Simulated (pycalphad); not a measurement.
## Effect of Li content in Al-Mg-Li

All values are pycalphad results on the COST 507 light-alloy database (1999) (1 atm), not direct measurements. The database dates from 1999; later assessments differ in places, in temperatures and in the compounds included. Phase fractions are per mole of atoms. Diffusion is slow at the low end, where real alloys seldom reach equilibrium.

```
alloy                       liquidus (°C)  first solid  solidus (°C)                        phases at 107 °C
--------------------------  -------------  -----------  ------------  --------------------------------------
Al-2.994Mg-0.4549Li (wt.%)            646       FCC_A1           610  FCC_A1 0.93, ALMG_BETA 0.05, ALLI 0.02
Al-3.116Mg-1.889Li (wt.%)             641       FCC_A1           589  FCC_A1 0.81, ALLI 0.13, ALMG_BETA 0.05
Al-3.296Mg-3.995Li (wt.%)             625       FCC_A1           538  FCC_A1 0.66, ALLI 0.28, ALMG_BETA 0.06
Al-3.498Mg-6.359Li (wt.%)             ___       FCC_A1           ___                                     ___
```

What belongs in the gaps?


- Al-3.498Mg-6.359Li (wt.%), liquidus (°C): 597
- Al-3.498Mg-6.359Li (wt.%), solidus (°C): 523
- Al-3.498Mg-6.359Li (wt.%), phases at 107 °C: FCC_A1 0.51, ALLI 0.43, ALMG_BETA 0.06

Database names, with the compositions (at.%) that they take in these runs: ALMG_BETA: Al 61 Mg 39; ALLI: Al 52-54 Li 46-48. FCC_A1 is fcc.
